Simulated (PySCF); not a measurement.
Zn(Br)(GeH3) (BrGeH3Zn), SMILES [GeH3][Zn][Br]. Atoms are numbered in the order given.

```xyz
6

Zn     0.0000     0.0000    -0.0590
Br     0.0000     0.0000    -2.3061
Ge     0.0000     0.0000     2.3087
H      1.2413     0.7167     2.8682
H     -1.2413     0.7167     2.8682
H      0.0000    -1.4333     2.8682
```
Charge 0, spin multiplicity 1.

Coordinates come from a ωB97X-D3(BJ)/def2-SVP optimisation. The structure was generated by enumeration; whether it is a known compound was not checked.

Two levels are set side by side: PBE/pcSseg-1 (PySCF) and HF/pcSseg-1 (PySCF). GIAO shifts against GeH4 (⁷³Ge), TMS (¹H) at the same level; non-relativistic, no solvent, atoms listed together averaged. Without spin–orbit terms, shifts of atoms bonded to Cl or Br come out too high at both levels. Differences are taken from unrounded values.

```tsv
quantity	HF
δ(⁷³Ge) of Ge3 (ppm)	-95.0
δ(¹H) of H4, H5, H6 (ppm)	3.28
```

### Question
What does PBE give, and how far is it from HF? (The exact figures need the calculation; the answer reports its results.)

### Answer

```
quantity                     PBE  PBE minus HF
-------------------------  -----  ------------
δ(⁷³Ge) of Ge3 (ppm)       -75.1          19.9
δ(¹H) of H4, H5, H6 (ppm)   3.67          0.39
```

Rough cost on one machine, each run with all the roots and properties that it gave: HF against PBE within a factor of 2.
